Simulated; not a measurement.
**GeRh₂ in P4/nmm**

Space group P4/nmm, origin choice 1 (No. 129); a = 3.811 Å, b = 3.811 Å, c = 6.203 Å, α = 90.00°, β = 90.00°, γ = 90.00°

| atom | site | symmetry | x | y | z |
|---|---|---|---|---|---|
| Rh | 2a | -4m2 | 0.0000 | 0.0000 | 0.0000 |
| Rh | 2c | 4mm | 0.5000 | 0.0000 | 0.3512 |
| Ge | 2c | 4mm | 0.0000 | 0.5000 | 0.2639 |

Problem. List all atoms of the conventional cell.

Solution. 6 atoms, in fractional coordinates:

| atom | x | y | z |
|---|---|---|---|
| Rh | 0.0000 | 0.0000 | 0.0000 |
| Rh | 0.5000 | 0.5000 | 0.0000 |
| Rh | 0.0000 | 0.5000 | 0.6488 |
| Rh | 0.5000 | 0.0000 | 0.3512 |
| Ge | 0.0000 | 0.5000 | 0.2639 |
| Ge | 0.5000 | 0.0000 | 0.7361 |

Cell and atoms are relaxed ones (PBE, not spin-polarised, no dispersion term). These elements were put into this structure type; it need not be a real phase. Analysis: spglib and pymatgen, 0.01 Å.
